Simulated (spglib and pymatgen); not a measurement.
## Gd(SiAg)₂: one structure

```yaml
crystal:
  lattice:
    - [-2.08399, 2.08399, 5.34476]
    - [2.08399, -2.08399, 5.34476]
    - [2.08399, 2.08399, -5.34476]
  atoms:
    - { symbol: Gd, position: [0.00000, 0.00000, 0.00000] }
    - { symbol: Si, position: [0.60710, 0.60710, 0.00000] }
    - { symbol: Si, position: [0.39290, 0.39290, 0.00000] }
    - { symbol: Ag, position: [0.75000, 0.25000, 0.50000] }
    - { symbol: Ag, position: [0.25000, 0.75000, 0.50000] }
```

Give the reciprocal lattice vectors (with 2π) and the volume of the Brillouin zone.

rows in 1/Å:
```
0.0000  1.5075  0.5878
1.5075  0.0000  0.5878
1.5075  1.5075  0.0000
```

Zone volume 2.672 Å⁻³.

How many irreducible k-points remain of a Γ-centred 15×15×15 mesh, with time reversal?

288 of 3375.

Structure: Materials Project mp-21287, relaxed with DFT. By spglib and pymatgen, symprec 0.01 Å.
